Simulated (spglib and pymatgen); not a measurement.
**Er$_{2}$AlSi structure problem**

An unreduced description of a crystal follows.

```
Er2AlSi
1.0
    1.45404    -2.88794    -7.24040
    4.02833    -5.00262     2.80435
    1.58557    -8.24512    -5.07720
Al Er Si
2 4 2
Direct
  0.84273   0.17643   0.29348
  0.09751   0.17643   0.53870
  0.64736   0.67643   0.77445
  0.73269   0.17643   0.04587
  0.86408   0.67643   0.05773
  0.49225   0.17643   0.78631
  0.26862   0.67643   0.29280
  0.52204   0.67643   0.53938
```

Question: Find the space group, the conventional cell and the occupied Wyckoff positions.

Answer: Orthorhombic, point group mm2, Pearson symbol oP8; the primitive cell holds 8 atoms. Sites, in one of the equivalent choices of origin:

Space group Pmc2₁ (No. 26); a = 3.965 Å, b = 5.779 Å, c = 7.930 Å, α = β = γ = 90.00°

```
atom  site  symmetry       x       y       z
----  ----  --------  ------  ------  ------
Er      2a       m..  0.0000  0.1298  0.6791
Er      2b       m..  0.5000  0.3584  0.3223
Al      2a       m..  0.0000  0.3774  0.0367
Si      2b       m..  0.5000  0.1233  0.9619
```

Structure: Materials Project mp-1225062, relaxed with DFT. Worked out with spglib and pymatgen to 0.01 Å.
